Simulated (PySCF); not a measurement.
Gas-phase reaction: 4 C₂H₅ + 2 O = 2 CH₃OCH₃ + C₄H₈ (cis-2-butene)

Energies from PySCF, thermal terms from the rigid-rotor harmonic-oscillator model, ideal gas at 1 bar. The comparison is the NASA 1993 polynomial table, which mixes measured and estimated data. † marks an energy on the PBE0/def2-TZVP geometry and frequencies; other levels use their own. MP2 freezes the core. 6-31G* has spherical d functions here. Open shells (unrestricted): C₂H₅ (multiplicity 2), O (multiplicity 3); the rest are closed-shell singlets. Spin-orbit splitting is ignored; it lowers the true energy and changes the entropy of O. B3LYP is the form with VWN-RPA correlation. MP2 isn't extrapolated to the basis-set limit. The table's entry may be an old estimate for C₂H₅, C₄H₈ (cis-2-butene) (not checked at source).

| level | ΔH°(298 K), kJ |
|---|---|
| table | -1348.6 |
| B3LYP/def2-TZVP† | -1286.5 |
| BLYP/def2-TZVP† | -1314.5 |
| HF/6-31G* | ? |
| MP2/def2-SVP† | -1331.5 |
| MP2/def2-TZVPP† | -1401.3 |
| PBE/def2-TZVP† | -1383.3 |
| PBE0/def2-QZVP† | ? |
| PBE0/def2-TZVP | -1297.6 |
| ωB97M-V/def2-TZVP† | ? |
| ωB97X-V/def2-TZVP† | ? |

Question: Fill in the missing entries.

Answer: 
- HF/6-31G*, ΔH°(298 K), kJ: -665.6
- PBE0/def2-QZVP†, ΔH°(298 K), kJ: -1300.2
- ωB97M-V/def2-TZVP†, ΔH°(298 K), kJ: -1354.1
- ωB97X-V/def2-TZVP†, ΔH°(298 K), kJ: -1349.8
